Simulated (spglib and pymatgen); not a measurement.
```cif
data_Cd4F28Hf4Tl4
_chemical_formula_sum 'Hf4 Tl4 Cd4 F28'
_space_group_name_H-M_alt 'Cmcm'
_space_group_IT_number 63
_space_group_name_Hall '-C 2c 2'
_cell_length_a 6.81031
_cell_length_b 11.03093
_cell_length_c 8.47092
_cell_angle_alpha 90.000
_cell_angle_beta 90.000
_cell_angle_gamma 90.000
loop_
_space_group_symop_operation_xyz
  'x, y, z'
  '-x, -y, -z'
  '-x, -y, z+1/2'
  'x, y, -z+1/2'
  'x, -y, -z'
  '-x, y, z'
  '-x, y, -z+1/2'
  'x, -y, z+1/2'
  'x+1/2, y+1/2, z'
  '-x+1/2, -y+1/2, -z'
  '-x+1/2, -y+1/2, z+1/2'
  'x+1/2, y+1/2, -z+1/2'
  'x+1/2, -y+1/2, -z'
  '-x+1/2, y+1/2, z'
  '-x+1/2, y+1/2, -z+1/2'
  'x+1/2, -y+1/2, z+1/2'
loop_
_atom_site_label
_atom_site_type_symbol
_atom_site_symmetry_multiplicity
_atom_site_Wyckoff_symbol
_atom_site_fract_x
_atom_site_fract_y
_atom_site_fract_z
_atom_site_occupancy
Hf1 Hf 4 c 0.00000 0.69312 0.25000 1
Tl1 Tl 4 a 0.00000 0.00000 0.00000 1
Cd1 Cd 4 c 0.00000 0.30825 0.25000 1
F1 F 8 g 0.20681 0.14131 0.25000 1
F2 F 4 c 0.00000 0.51073 0.25000 1
F3 F 8 f 0.00000 0.70285 0.01510 1
F4 F 8 g 0.32425 0.34842 0.25000 1
```

Q: Compute the powder pattern for Co Kα radiation (λ = 1.79026 Å).

A: Simulated powder pattern, Co Kα, λ = 1.79026 Å (kinematic, ideal powder, no thermal factors, no anomalous dispersion; the 30 strongest lines at most, above 1 %, up to 2θ = 90°):

```json
[
 {"2θ (°)": "17.77", "I/Imax (%)": "13", "hkl": "(110)"},
 {"2θ (°)": "21.57", "I/Imax (%)": "12", "hkl": "(111)"},
 {"2θ (°)": "24.40", "I/Imax (%)": "12", "hkl": "(002)"},
 {"2θ (°)": "30.35", "I/Imax (%)": "100", "hkl": "(112)"},
 {"2θ (°)": "30.48", "I/Imax (%)": "70", "hkl": "(200)"},
 {"2θ (°)": "30.91", "I/Imax (%)": "83", "hkl": "(022)"},
 {"2θ (°)": "32.12", "I/Imax (%)": "98", "hkl": "(130)"},
 {"2θ (°)": "37.88", "I/Imax (%)": "6.8", "hkl": "(040)"},
 {"2θ (°)": "43.96", "I/Imax (%)": "55", "hkl": "(222)"},
 {"2θ (°)": "45.58", "I/Imax (%)": "10", "hkl": "(042)"},
 {"2θ (°)": "49.38", "I/Imax (%)": "16", "hkl": "(240)"},
 {"2θ (°)": "50.01", "I/Imax (%)": "29", "hkl": "(004)"},
 {"2θ (°)": "54.09", "I/Imax (%)": "30", "hkl": "(312)"},
 {"2θ (°)": "55.21", "I/Imax (%)": "32", "hkl": "(330)"},
 {"2θ (°)": "56.85", "I/Imax (%)": "46", "hkl": "(152)"},
 {"2θ (°)": "58.27", "I/Imax (%)": "9.4", "hkl": "(060)"},
 {"2θ (°)": "59.70", "I/Imax (%)": "22", "hkl": "(204)"},
 {"2θ (°)": "60.69", "I/Imax (%)": "34", "hkl": "(134)"},
 {"2θ (°)": "63.44", "I/Imax (%)": "12", "hkl": "(400)"},
 {"2θ (°)": "67.19", "I/Imax (%)": "8.2", "hkl": "(260)"},
 {"2θ (°)": "71.33", "I/Imax (%)": "9.2", "hkl": "(170)"},
 {"2θ (°)": "72.23", "I/Imax (%)": "15", "hkl": "(422)"},
 {"2θ (°)": "72.92", "I/Imax (%)": "9.8", "hkl": "(244)"},
 {"2θ (°)": "74.31", "I/Imax (%)": "21", "hkl": "(352)"},
 {"2θ (°)": "77.69", "I/Imax (%)": "24", "hkl": "(334)"},
 {"2θ (°)": "80.30", "I/Imax (%)": "7.5", "hkl": "(064)"},
 {"2θ (°)": "81.47", "I/Imax (%)": "7.2", "hkl": "(116)"},
 {"2θ (°)": "84.84", "I/Imax (%)": "11", "hkl": "(404)"},
 {"2θ (°)": "88.26", "I/Imax (%)": "8.6", "hkl": "(264)"},
 {"2θ (°)": "89.71", "I/Imax (%)": "9.3", "hkl": "(226)"}
]
```

Coordinates from mp-1212147 of the Materials Project (computed, not measured). By spglib and pymatgen, symprec 0.01 Å.
